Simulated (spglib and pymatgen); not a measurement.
Mn3(Ni10P3)2: one structure

An unreduced description of a crystal follows.

```yaml
crystal:
  lattice:
    - [5.48554, 0.00000, 5.48554]
    - [5.48554, 5.48554, 10.97108]
    - [0.00000, -5.48554, 5.48554]
  atoms:
    - { symbol: Mn, position: [0.51278, 0.69271, 0.82975] }
    - { symbol: Mn, position: [0.76278, 0.94271, 0.57975] }
    - { symbol: Mn, position: [0.26278, 0.44271, 0.07975] }
    - { symbol: Ni, position: [0.86054, 0.69271, 0.82975] }
    - { symbol: Ni, position: [0.65149, 0.31314, 0.69104] }
    - { symbol: Ni, position: [0.20830, 0.34495, 0.82975] }
    - { symbol: Ni, position: [0.13321, 0.31314, 0.20932] }
    - { symbol: Ni, position: [0.16502, 0.04047, 0.82975] }
    - { symbol: Ni, position: [0.89235, 0.07228, 0.45018] }
    - { symbol: Ni, position: [0.81726, 0.04047, 0.17751] }
    - { symbol: Ni, position: [0.81726, 0.04047, 0.82975] }
    - { symbol: Ni, position: [0.86054, 0.34495, 0.82975] }
    - { symbol: Ni, position: [0.37407, 0.07228, 0.45018] }
    - { symbol: Ni, position: [0.16502, 0.69271, 0.82975] }
    - { symbol: Ni, position: [0.20830, 0.34495, 0.48199] }
    - { symbol: Ni, position: [0.51278, 0.69271, 0.17751] }
    - { symbol: Ni, position: [0.51278, 0.69271, 0.48199] }
    - { symbol: Ni, position: [0.86054, 0.69271, 0.48199] }
    - { symbol: Ni, position: [0.61493, 0.83142, 0.20932] }
    - { symbol: Ni, position: [0.37407, 0.07228, 0.96846] }
    - { symbol: Ni, position: [0.41063, 0.55400, 0.45018] }
    - { symbol: Ni, position: [0.16502, 0.69271, 0.17751] }
    - { symbol: Ni, position: [0.65149, 0.31314, 0.20932] }
    - { symbol: P, position: [0.77686, 0.42863, 0.56567] }
    - { symbol: P, position: [0.77686, 0.42863, 0.09383] }
    - { symbol: P, position: [0.24870, 0.95679, 0.09383] }
    - { symbol: P, position: [0.30502, 0.42863, 0.56567] }
    - { symbol: P, position: [0.24870, 0.95679, 0.56567] }
    - { symbol: P, position: [0.72054, 0.95679, 0.09383] }
```

Task: Find the space group, the conventional cell and the occupied Wyckoff positions.

Result: Cubic, point group m-3m, Pearson symbol cF116; the primitive cell holds 29 atoms. Sites, in one of the equivalent choices of origin:

Space group Fm-3m (No. 225); a = 10.9711 Å, b = 10.9711 Å, c = 10.9711 Å, α = 90.00°, β = 90.00°, γ = 90.00°

```csv
atom,site,symmetry,x,y,z
Mn,8c,-43m,0.2500,0.2500,0.2500
Mn,4a,m-3m,0.0000,0.0000,0.0000
Ni,32f,.3m,0.3796,0.3796,0.3796
Ni,48h,m.m2,0.0000,0.1739,0.1739
P,24e,4m.m,0.0000,0.0000,0.2641
```

Coordinates from mp-21642 of the Materials Project (computed, not measured). (spglib and pymatgen; tolerance 0.01 Å.)
